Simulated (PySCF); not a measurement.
Gas-phase reaction: 6 InF + O2 ⇌ 2 In2O + 2 InF3

Computed with PySCF and rigid-rotor harmonic-oscillator thermochemistry at 1 bar. † marks an energy on the PBE0/def2-TZVP geometry and frequencies; other levels use their own. CCSD(T) freezes the core. Open shells (unrestricted): O2 (multiplicity 3); the rest are closed-shell singlets. In: scalar-relativistic def2 core potential, no spin-orbit coupling. CCSD(T) isn't extrapolated to the basis-set limit. Warning, large T1 diagnostic: In2O (CCSD(T)/def2-TZVPP†).

PBE/def2-TZVP† gives ΔH°(298 K) = -168 kJ.

### Question
What do CCSD(T)/def2-TZVPP†, CCSD(T)/def2-SVP†, PBE/def2-SVP give?

### Answer
CCSD(T)/def2-TZVPP†: -266 kJ; CCSD(T)/def2-SVP†: -265 kJ; PBE/def2-SVP: -168 kJ. For scale, ΔH°(298 K) is -168 kJ at this level, -236 kJ at ωB97M-V/def2-TZVP†, and runs from -354 to 76 kJ over the 18 levels computed.
